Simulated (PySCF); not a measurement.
Gas-phase reaction: 6 HCl + C₃H₈ → 3 CH₂Cl₂ + 4 H₂

Method: PySCF energies plus ideal-gas RRHO corrections (1 bar). The comparison is the NASA 1993 polynomial table, which mixes measured and estimated data. † marks an energy on the PBE0/def2-TZVP geometry and frequencies; other levels use their own. MP2 freezes the core. 6-31G* has spherical d functions here. All species are closed-shell singlets. B3LYP is the form with VWN-RPA correlation. MP2 isn't extrapolated to the basis-set limit; its ΔH°(298 K) is 441.2 kJ in def2-SVP and 380.4 kJ in def2-TZVPP. The harmonic model lacks anharmonicity and excited electronic states, which grow with temperature; levels with a mode under 35 cm⁻¹ are left out. Internal rotation in C₃H₈ is treated as a harmonic vibration of one conformer, which makes the entropy rough.

```csv
level,"ΔH°(298 K), kJ",minus table,"ΔG°(1600 K), kJ"
table,372.4,-,431.3
B3LYP/6-31G*,298.8,-73.6,353.9
B3LYP/def2-TZVP†,366.4,-6.0,424.7
BLYP/def2-TZVP†,338.8,-33.6,397.0
M06-2X/def2-TZVP†,333.2,-39.2,391.4
MP2/def2-SVP†,441.2,68.8,499.5
MP2/def2-TZVPP†,380.4,8.0,438.6
PBE/def2-SVP,361.5,-10.9,412.5
PBE0/def2-SVP†,413.0,40.6,471.2
PBE0/def2-TZVP,367.4,-5.0,425.6
r2SCAN/def2-TZVP†,347.3,-25.1,405.5
LDA/def2-TZVP†,345.3,-27.1,403.5
```
